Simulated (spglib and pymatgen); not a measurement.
Simulated powder pattern, Co Kα, λ = 1.79026 Å (kinematic, ideal powder, no thermal factors, no anomalous dispersion; the 14 strongest lines at most, above 1 %, up to 2θ = 90°):

```csv
2θ (°),I/Imax (%)
14.40,16
15.91,51
23.12,38
24.13,36
27.74,100
29.04,18
33.28,25
36.41,82
37.46,43
40.59,20
47.25,47
49.07,22
55.67,28
57.31,35
```

Problem. To which candidate does the pattern belong?
(A) CsTlI4, P2₁/c (No. 14), a = 7.6548 Å, b = 19.4686 Å, c = 8.8445 Å, α = γ = 90.00°, β = 105.70°
(B) CsTlBr4, P2₁2₁2₁ (No. 19), a = 6.8432 Å, b = 7.7070 Å, c = 17.9398 Å, α = β = γ = 90.00°
(C) Cs3Tl2Cl9, R-3c, hexagonal axes (No. 167), a = b = 12.9335 Å, c = 18.5381 Å, α = β = 90.00°, γ = 120.00°
(D) MnTlCl3, Pnma (No. 62), a = 8.9967 Å, b = 3.8219 Å, c = 14.6873 Å, α = β = γ = 90.00°

Solution. C, Cs3Tl2Cl9, R-3c, hexagonal axes (No. 167), a = b = 12.9335 Å, c = 18.5381 Å, α = β = 90.00°, γ = 120.00°

Other candidates: CsTlI4, DFT-relaxed, Materials Project mp-28332; MnTlCl3, DFT-relaxed, Materials Project mp-570300; CsTlBr4, DFT-relaxed, Materials Project mp-573702.

Structure: Materials Project mp-1192769, relaxed with DFT. (spglib and pymatgen; tolerance 0.01 Å.)
